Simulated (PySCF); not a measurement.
Gas-phase reaction: 3 H2BNH2 + 6 N ⇌ borazine + 3 N2H2

Computed with PySCF and rigid-rotor harmonic-oscillator thermochemistry at 1 bar. † marks an energy on the PBE0/def2-TZVP geometry and frequencies; other levels use their own. CCSD(T) freezes the core. 6-31G* has spherical d functions here. Open shells (unrestricted): N (multiplicity 4); the rest are closed-shell singlets. H2BNH2: computed as isolated molecules; such fragments, hydroxides, amides, oligomers or adducts are transient or little studied in the gas. CCSD(T) isn't extrapolated to the basis-set limit.

PBE/def2-SVP gives ΔH°(298 K) = -2790 kJ.

Problem. What do PBE0/def2-TZVP, HF/6-31G*, CCSD(T)/def2-SVP† give?

Solution. PBE0/def2-TZVP: -2504 kJ; HF/6-31G*: -850 kJ; CCSD(T)/def2-SVP†: -2198 kJ. For scale, ΔH°(298 K) is -2790 kJ at this level, -2517 kJ at ωB97M-V/def2-TZVP†, and runs from -4445 to -850 kJ over the 18 levels computed († marks an energy on the PBE0/def2-TZVP geometry).
